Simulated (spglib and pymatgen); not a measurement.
The cell below is in an arbitrary setting: basis, origin, orientation and order of atoms are not standard.

```yaml
crystal:
  lattice:
    - [1.95340, 0.00000, -6.14747]
    - [-5.64250, -3.97462, 0.00000]
    - [-5.64250, 0.00000, 0.00000]
  atoms:
    - { symbol: Cl, position: [0.01193, 0.58896, 0.19408] }
    - { symbol: Cl, position: [0.88705, 0.08896, 0.19786] }
    - { symbol: Cl, position: [0.51193, 0.57122, 0.21182] }
    - { symbol: Cl, position: [0.38705, 0.07122, 0.21560] }
    - { symbol: Pd, position: [0.19949, 0.83009, 0.70484] }
    - { symbol: Pd, position: [0.69949, 0.33009, 0.20484] }
```

What is the symmetry of this crystal? Give space group, standard cell and sites.

Monoclinic, point group 2/m, Pearson symbol mP6; the primitive cell holds 6 atoms. Sites, in one of the equivalent choices of origin:

Space group P2₁/c (No. 14); a = 5.642 Å, b = 3.975 Å, c = 6.450 Å, α = γ = 90.00°, β = 107.63°

```
atom  site  symmetry       x       y       z
----  ----  --------  ------  ------  ------
Pd      2c        -1  0.0000  0.0000  0.5000
Cl      4e         1  0.2481  0.2411  0.3124
```

Coordinates from mp-1018891 of the Materials Project (computed, not measured). (spglib and pymatgen; tolerance 0.01 Å.)
